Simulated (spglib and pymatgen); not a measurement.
# Zr5Si3N: one structure

Zr5Si3N: hexagonal, a = 7.9207 Å, b = 7.9207 Å, c = 5.6137 Å, α = 90.00°, β = 90.00°, γ = 120.00°.

Question: Give the spacings of the planes (-1 2 -1) and (-1 3 3) and the angle between them.

Answer: d(-1 2 -1) = 3.236 Å, d(-1 3 3) = 1.517 Å, angle between normals 89.9°; both lie in the zone [9 4 -1].

Question: Compute d for (102) and (-2 3 0) and their interplanar angle.

Answer: d(102) = 2.598 Å, d(-2 3 0) = 2.593 Å, angle between normals 94.1°; both lie in the zone [-6 -4 3].

Question: Compute d for (-2 -1 3) and (-1 1 3) and their interplanar angle.

Answer: d(-2 -1 3) = 1.517 Å, d(-1 1 3) = 1.805 Å, angle between normals 35.8°; both lie in the zone [-2 1 -1].

Coordinates from mp-1207408 of the Materials Project (computed, not measured). (spglib and pymatgen; tolerance 0.01 Å.)
